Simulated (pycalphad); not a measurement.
All values are pycalphad results on the COST 507 light-alloy database (1999) (1 atm), not direct measurements. The database dates from 1999; later assessments differ in places, in temperatures and in the compounds included. Diffusion is slow at the low end, where real alloys seldom reach equilibrium.

Ti-7.896Nb (wt.%): equilibrium cooling sequence

| T (°C) | phases above | phases below |
|---|---|---|
| 1677.4 | liquid | bcc + liquid |
| 1675.6 | bcc + liquid | bcc |
| 811.5 | bcc | bcc + hcp |

Changes were sought between steps of 50 K, so a narrower field can be missed.
